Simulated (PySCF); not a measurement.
Gas-phase reaction: InBr3 + 4 HCl → InH + 3 HBr + 4 Cl

Energies from PySCF, thermal terms from the rigid-rotor harmonic-oscillator model, ideal gas at 1 bar. † marks an energy on the PBE0/def2-TZVP geometry and frequencies; other levels use their own. MP2 and CCSD(T) freeze the core. Open shells (unrestricted): Cl (multiplicity 2); the rest are closed-shell singlets. Spin-orbit splitting is ignored; it lowers the true energy and changes the entropy of Cl. In: scalar-relativistic def2 core potential, no spin-orbit coupling. Br: all electrons, no relativistic terms. InH: computed as isolated molecules; such fragments, hydroxides, amides, oligomers or adducts are transient or little studied in the gas. MP2 isn't extrapolated to the basis-set limit. CCSD(T) isn't extrapolated to the basis-set limit.

| level | ΔH°(298 K), kJ |
|---|---|
| CCSD(T)/def2-TZVPP† | 1175 |
| HF/def2-TZVP† | 918 |
| M06-2X/def2-TZVP† | ___ |
| MP2/def2-SVP† | ___ |
| MP2/def2-TZVPP† | 1250 |
| PBE/def2-SVP | ___ |
| PBE/def2-TZVP† | 1214 |
| PBE0/def2-SVP† | 1171 |
| ωB97M-V/def2-TZVP† | ___ |

**Question.** Complete the blanks.

**Answer.** 
- M06-2X/def2-TZVP†, ΔH°(298 K), kJ: 1243
- MP2/def2-SVP†, ΔH°(298 K), kJ: 1174
- PBE/def2-SVP, ΔH°(298 K), kJ: 1185
- ωB97M-V/def2-TZVP†, ΔH°(298 K), kJ: 1220
